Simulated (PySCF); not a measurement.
PySCF input file for Zn(Br)(GeH3) (BrGeH3Zn), SMILES [GeH3][Zn][Br], ωB97X-D3(BJ)/def2-SVP. Geometry optimised at ωB97X-D3(BJ)/def2-SVP. The structure was generated by enumeration; whether it is a known compound was not checked.

```python
import numpy as np
from pyscf import gto, scf, dft, df
from pyscf.hessian import thermo

mol = gto.M(
    atom='''
    Zn    0.00000000   -0.00000000   -0.05901926
    Br   -0.00000000    0.00000000   -2.30605921
    Ge   -0.00000000    0.00000000    2.30869108
    H     1.24129660    0.71666293    2.86817846
    H    -1.24129661    0.71666292    2.86817847
    H     0.00000001   -1.43332585    2.86817846
    ''',
    basis='def2-SVP',
    charge=0,
    spin=0,
    max_memory=1600,
    verbose=3,
)
mf = dft.RKS(mol, xc='wb97x-d3bj').density_fit(auxbasis='def2-universal-jkfit')
mf.grids.level = 3
mf.conv_tol = 1e-11
mf.max_cycle = 100
mf.kernel()

# [left out here: the lines that compute and print the analytic Hessian (its translational invariance restored by hand, since the grid's response is missing), thermochemistry and intensities]
```

It prints:

```
converged SCF energy = -6431.43366602395

WARN: DFTD3 does not support analytical Hessian, using finite difference


WARN: Mole.unit (angstrom) is changed to Bohr

Mode                                 0                   1                   2
Irrep
Freq [cm^-1]                       71.2602             71.2609            197.9584
Reduced mass [au]                  16.7892             16.7895             32.4736
Force const [Dyne/A]                0.0502              0.0502              0.7498
Char temp [K]                     102.5276            102.5286            284.8181
Normal mode                   x     y     z       x     y     z       x     y     z
       0  Zn                -0.03  0.10 -0.00   -0.10 -0.03  0.00    0.00  0.00  0.01
       1  Br                 0.01 -0.04 -0.00    0.04  0.01  0.00   -0.00 -0.00  0.07
       2  Ge                 0.01 -0.04  0.00    0.04  0.01 -0.00   -0.00 -0.00 -0.09
       3   H                 0.03 -0.08  0.02    0.08  0.03 -0.12   -0.00 -0.00 -0.08
       4   H                 0.03 -0.08  0.09    0.08  0.03  0.08    0.00 -0.00 -0.08
       5   H                 0.03 -0.08 -0.11    0.08  0.03  0.04   -0.00  0.00 -0.08
Mode                                 3                   4                   5
Irrep
Freq [cm^-1]                      370.3132            429.4161            429.4177
Reduced mass [au]                  52.9037              1.0814              1.0814
Force const [Dyne/A]                4.2744              0.1175              0.1175
Char temp [K]                     532.7982            617.8342            617.8365
Normal mode                   x     y     z       x     y     z       x     y     z
       0  Zn                 0.00  0.00 -0.10    0.01 -0.02 -0.00   -0.02 -0.01 -0.00
       1  Br                -0.00 -0.00  0.05   -0.00  0.00  0.00    0.00  0.00  0.00
       2  Ge                -0.00 -0.00  0.03   -0.01  0.02  0.00    0.02  0.01  0.00
       3   H                -0.00 -0.00  0.04    0.13 -0.30  0.10   -0.24 -0.08  0.66
       4   H                 0.00 -0.00  0.04    0.07 -0.28  0.52   -0.27 -0.14 -0.42
       5   H                 0.00  0.00  0.04    0.12 -0.24 -0.62   -0.31 -0.09 -0.24
Mode                                 6                   7                   8
Irrep
Freq [cm^-1]                      816.3016            908.6241            908.6296
Reduced mass [au]                   1.0403              1.0173              1.0173
Force const [Dyne/A]                0.4084              0.4949              0.4949
Char temp [K]                    1174.4762           1307.3078           1307.3157
Normal mode                   x     y     z       x     y     z       x     y     z
       0  Zn                -0.00 -0.00  0.00   -0.00  0.00 -0.00   -0.00 -0.00  0.00
       1  Br                -0.00 -0.00 -0.00    0.00 -0.00  0.00    0.00  0.00  0.00
       2  Ge                 0.00  0.00 -0.02   -0.00  0.01 -0.00   -0.01 -0.00 -0.00
       3   H                -0.17 -0.10  0.53    0.37 -0.54 -0.14    0.06 -0.33  0.30
       4   H                 0.17 -0.10  0.53   -0.36 -0.48 -0.19    0.12  0.41 -0.28
       5   H                -0.00  0.19  0.53    0.06  0.12  0.33    0.72 -0.01 -0.03
Mode                                 9                  10                  11
Irrep
Freq [cm^-1]                     2172.5552           2173.2325           2173.2354
Reduced mass [au]                   1.0126              1.0241              1.0241
Force const [Dyne/A]                2.8159              2.8496              2.8496
Char temp [K]                    3125.8232           3126.7977           3126.8018
Normal mode                   x     y     z       x     y     z       x     y     z
       0  Zn                 0.00  0.00 -0.00   -0.00 -0.00 -0.00    0.00 -0.00 -0.00
       1  Br                -0.00 -0.00  0.00    0.00  0.00  0.00   -0.00  0.00  0.00
       2  Ge                 0.00  0.00  0.01   -0.01 -0.00  0.00    0.00 -0.01  0.00
       3   H                -0.47 -0.27 -0.19    0.57  0.34  0.27    0.31  0.15  0.14
       4   H                 0.47 -0.27 -0.19    0.54 -0.33 -0.25   -0.35  0.18  0.16
       5   H                 0.00  0.54 -0.19   -0.03  0.03 -0.01    0.00  0.75 -0.30
temperature 298.1500 [K]
pressure 101325.00 [Pa]
Rotational constants [GHz] 81.34775 0.60191 0.60191
Symmetry number 3
Zero-point energy (ZPE) 0.02443 [Eh]   64133.028 [J/mol]
                           tot       elec      trans        rot        vib
Entropy [J/mol/K]       336.158      0.000    176.067    102.962     57.129
Cv [J/mol/K]             74.076      0.000     12.472     12.472     49.133
Cp [J/mol/K]             82.391      0.000     20.786     12.472     49.133
Internal energy [J/mol]                      3718.434   3718.434  72609.193
Internal energy [Eh]   -6431.40318  -6431.43367
Enthalpy [J/mol]                             6197.391   3718.434  72609.193
Enthalpy [Eh]          -6431.40223
Gibbs free energy [J/mol]                  -46296.846 -26979.717  55576.070
Gibbs free energy [Eh] -6431.44041
mode   freq/cm-1   IR/(km/mol)
   1       71.26         6.156
   2       71.26         6.156
   3      197.96         5.136
   4      370.31        38.196
   5      429.42         4.461
   6      429.42         4.460
   7      816.30       259.532
   8      908.62        35.181
   9      908.63        35.179
  10     2172.56        94.323
  11     2173.23       130.636
  12     2173.24       130.653
max |gradient| / (hartree/bohr): 3.0856829887757585e-05
APT charges: [ 0.7442 -0.6238  0.6518 -0.2574 -0.2574 -0.2574]
```

The calculation finished and met its thresholds.

Cost: about 4 core-minutes (a rough figure).
